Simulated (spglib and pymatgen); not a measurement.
Space group R-3m, hexagonal axes (No. 166); a = b = 4.5717 Å, c = 24.5219 Å, α = β = 90.00°, γ = 120.00°

```json
[
 {"atom": "K", "site": "3a", "symmetry": "-3m", "x": "0.0000", "y": "0.0000", "z": "0.0000"},
 {"atom": "Sm", "site": "3b", "symmetry": "-3m", "x": "0.0000", "y": "0.0000", "z": "0.5000"},
 {"atom": "Te", "site": "6c", "symmetry": "3m", "x": "0.0000", "y": "0.0000", "z": "0.2378"}
]
```

**Question.** How many optical modes are there at Γ, of which symmetry, and which show in IR and Raman spectra?

**Answer.** Point group -3m, 4 atoms in the primitive cell, 12 modes. Γ = A1g + Eg + 3A2u + 3Eu. Acoustic: A2u + Eu. IR active: 2A2u + 2Eu. Raman active: A1g + Eg. Silent: none. (Labels as in phonopy's character tables, standard setting.)

Coordinates from mp-9036 of the Materials Project (computed, not measured). (spglib and pymatgen; tolerance 0.01 Å.)
